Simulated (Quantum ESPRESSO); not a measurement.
```
CELL_PARAMETERS angstrom
      0.00000     4.64839     4.64839
      4.64839     0.00000     4.64839
      4.64839     4.64839     0.00000
ATOMIC_POSITIONS crystal
  K  0.50000 0.50000 0.50000
  Rb 0.75000 0.75000 0.75000
  Rb 0.25000 0.25000 0.25000
  In 0.00000 0.00000 0.00000
  F  0.77341 0.22659 0.22659
  F  0.22659 0.77341 0.77341
  F  0.22659 0.77341 0.22659
  F  0.77341 0.22659 0.77341
  F  0.22659 0.22659 0.77341
  F  0.77341 0.77341 0.22659
```
Geometry: a computed entry of the Materials Project; it was not checked against measured cells. It is KRb2InF6 in Fm-3m; whether this form has been observed was not checked. Stability against distortions was not tested.

With PBE (a modified build of Quantum ESPRESSO; gradients by PAW reconstruction on its ground state; JTH PAW datasets, 22.5 Ha):

```
quantity        PBE
------------  -----
Vzz F (a.u.)  0.731
```

Cores are frozen. Against all-electron runs on small test molecules, this scheme's |Vzz| missed by −6 to +4 % (−29 % in KF) on F. The structure is static (0 K, no zero-point motion).

Problem. What does the LDA, on its own JTH datasets and the same geometry, give?

Solution. 
```tsv
quantity	LDA	LDA − PBE
Vzz F (a.u.)	0.751	+0.020
```
